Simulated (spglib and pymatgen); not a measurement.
Simulated powder pattern, Cu Kα, λ = 1.54184 Å (kinematic, ideal powder, no thermal factors, no anomalous dispersion; the 14 strongest lines at most, above 1 %, up to 2θ = 90°):

| 2θ (°) | I/Imax (%) |
|---|---|
| 19.42 | 60 |
| 19.79 | 23 |
| 19.96 | 30 |
| 22.67 | 99 |
| 22.83 | 46 |
| 31.70 | 50 |
| 32.28 | 100 |
| 32.51 | 98 |
| 32.84 | 46 |
| 46.29 | 55 |
| 46.64 | 30 |
| 57.50 | 23 |
| 58.14 | 25 |
| 58.56 | 23 |

### Question
Pick the candidate that matches the pattern.
A) Ba2NiWO6, Fm-3m (No. 225), a = b = c = 8.2067 Å, α = β = γ = 90.00°
B) CaNiP2O7, P-1 (No. 2), a = 6.4595 Å, b = 6.5603 Å, c = 6.6922 Å, α = 66.31°, β = 87.34°, γ = 82.55°
C) CaNiP2O7, P-1 (No. 2), a = 6.3130 Å, b = 6.5564 Å, c = 7.0189 Å, α = 83.26°, β = 89.76°, γ = 68.20°
D) Ca2NiWO6, P2₁/c (No. 14), a = 5.4542 Å, b = 5.6454 Å, c = 9.4675 Å, α = γ = 90.00°, β = 124.64°

### Answer
D, Ca2NiWO6, P2₁/c (No. 14), a = 5.4542 Å, b = 5.6454 Å, c = 9.4675 Å, α = γ = 90.00°, β = 124.64°

Other candidates: CaNiP2O7, DFT-relaxed, Materials Project mp-19057; Ba2NiWO6, DFT-relaxed, Materials Project mp-504723; CaNiP2O7, DFT-relaxed, Materials Project mp-1042016.

Coordinates from mp-19114 of the Materials Project (computed, not measured). Worked out with spglib and pymatgen to 0.01 Å.
